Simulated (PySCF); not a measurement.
Gas-phase reaction: 4 SiH₂(NH₂)₂ ⇌ 2 H₂SiNH + Si₂H₆ + 6 NH₂

Computed with PySCF and rigid-rotor harmonic-oscillator thermochemistry at 1 bar. † marks an energy on the PBE0/def2-TZVP geometry and frequencies. MP2 freezes the core. Open shells (unrestricted): NH₂ (multiplicity 2); the rest are closed-shell singlets. SiH₂(NH₂)₂, H₂SiNH: computed as isolated molecules; such fragments, hydroxides, amides, oligomers or adducts are transient or little studied in the gas. MP2 isn't extrapolated to the basis-set limit.

M06-2X/def2-TZVP† gives ΔH°(298 K) = 2197 kJ.

### Question
What do ωB97X-V/def2-TZVP†, MP2/def2-TZVPP†, r2SCAN/def2-TZVP† give?

### Answer
ωB97X-V/def2-TZVP†: 2126 kJ; MP2/def2-TZVPP†: 2206 kJ; r2SCAN/def2-TZVP†: 2029 kJ. For scale, ΔH°(298 K) is 2197 kJ at this level, 2142 kJ at ωB97M-V/def2-TZVP†, and runs from 1591 to 2456 kJ over the 19 levels computed.
